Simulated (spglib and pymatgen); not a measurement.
An unreduced description of a crystal follows.

```
CELL_PARAMETERS angstrom
      0.68632    -2.95617     8.11125
     -5.16296    -8.98640    -2.83826
      1.98222    -2.39286   -10.28651
ATOMIC_POSITIONS crystal
  Cs 0.09836 0.26023 0.27235
  Cs 0.09836 0.76023 0.77235
  I  0.59836 0.95364 0.07894
  I  0.59836 0.76023 0.77235
  I  0.59836 0.56682 0.46576
  I  0.59836 0.26023 0.27235
  I  0.98518 0.06682 0.96576
  I  0.21154 0.45364 0.57894
  Sn 0.09836 0.76023 0.27235
  Sn 0.09836 0.26023 0.77235
```

Q: What is the symmetry of this crystal? Give space group, standard cell and sites.

A: Tetragonal, point group 4/mmm, Pearson symbol tP10; the primitive cell holds 10 atoms. Sites, in one of the equivalent choices of origin:

Space group P4/mbm (No. 127); a = b = 8.660 Å, c = 6.361 Å, α = β = γ = 90.00°

```json
[
 {"atom": "Cs", "site": "2d", "symmetry": "m.mm", "x": "0.0000", "y": "0.5000", "z": "0.0000"},
 {"atom": "Sn", "site": "2b", "symmetry": "4/m..", "x": "0.5000", "y": "0.5000", "z": "0.5000"},
 {"atom": "I", "site": "4h", "symmetry": "m.2m", "x": "0.1934", "y": "0.3066", "z": "0.5000"},
 {"atom": "I", "site": "2a", "symmetry": "4/m..", "x": "0.0000", "y": "0.0000", "z": "0.0000"}
]
```

Structure: Materials Project mp-616378, relaxed with DFT. By spglib and pymatgen, symprec 0.01 Å.
